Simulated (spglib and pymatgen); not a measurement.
Space group Fm-3m (No. 225); a = b = c = 8.914 Å, α = β = γ = 90.00°

| atom | site | symmetry | x | y | z |
|---|---|---|---|---|---|
| Cs | 8c | -43m | 0.2500 | 0.2500 | 0.2500 |
| Na | 4b | m-3m | 0.5000 | 0.5000 | 0.5000 |
| Ir | 4a | m-3m | 0.0000 | 0.0000 | 0.0000 |
| F | 24e | 4m.m | 0.0000 | 0.0000 | 0.2306 |

Q: Expand the sites to the full conventional cell.

A: 40 atoms, in fractional coordinates:

| atom | x | y | z |
|---|---|---|---|
| Cs | 0.2500 | 0.2500 | 0.2500 |
| Cs | 0.2500 | 0.2500 | 0.7500 |
| Cs | 0.2500 | 0.7500 | 0.2500 |
| Cs | 0.2500 | 0.7500 | 0.7500 |
| Cs | 0.7500 | 0.2500 | 0.2500 |
| Cs | 0.7500 | 0.2500 | 0.7500 |
| Cs | 0.7500 | 0.7500 | 0.2500 |
| Cs | 0.7500 | 0.7500 | 0.7500 |
| Na | 0.0000 | 0.0000 | 0.5000 |
| Na | 0.0000 | 0.5000 | 0.0000 |
| Na | 0.5000 | 0.0000 | 0.0000 |
| Na | 0.5000 | 0.5000 | 0.5000 |
| Ir | 0.0000 | 0.0000 | 0.0000 |
| Ir | 0.0000 | 0.5000 | 0.5000 |
| Ir | 0.5000 | 0.0000 | 0.5000 |
| Ir | 0.5000 | 0.5000 | 0.0000 |
| F | 0.0000 | 0.0000 | 0.2306 |
| F | 0.0000 | 0.0000 | 0.7694 |
| F | 0.0000 | 0.2306 | 0.0000 |
| F | 0.0000 | 0.2694 | 0.5000 |
| F | 0.0000 | 0.5000 | 0.2694 |
| F | 0.0000 | 0.5000 | 0.7306 |
| F | 0.0000 | 0.7306 | 0.5000 |
| F | 0.0000 | 0.7694 | 0.0000 |
| F | 0.2306 | 0.0000 | 0.0000 |
| F | 0.2306 | 0.5000 | 0.5000 |
| F | 0.2694 | 0.0000 | 0.5000 |
| F | 0.2694 | 0.5000 | 0.0000 |
| F | 0.5000 | 0.0000 | 0.2694 |
| F | 0.5000 | 0.0000 | 0.7306 |
| F | 0.5000 | 0.2306 | 0.5000 |
| F | 0.5000 | 0.2694 | 0.0000 |
| F | 0.5000 | 0.5000 | 0.2306 |
| F | 0.5000 | 0.5000 | 0.7694 |
| F | 0.5000 | 0.7306 | 0.0000 |
| F | 0.5000 | 0.7694 | 0.5000 |
| F | 0.7306 | 0.0000 | 0.5000 |
| F | 0.7306 | 0.5000 | 0.0000 |
| F | 0.7694 | 0.0000 | 0.0000 |
| F | 0.7694 | 0.5000 | 0.5000 |

The structure is the DFT-relaxed one (GGA, GGA+U or r2SCAN) of Materials Project entry mp-1112014. Analysis: spglib and pymatgen, 0.01 Å.
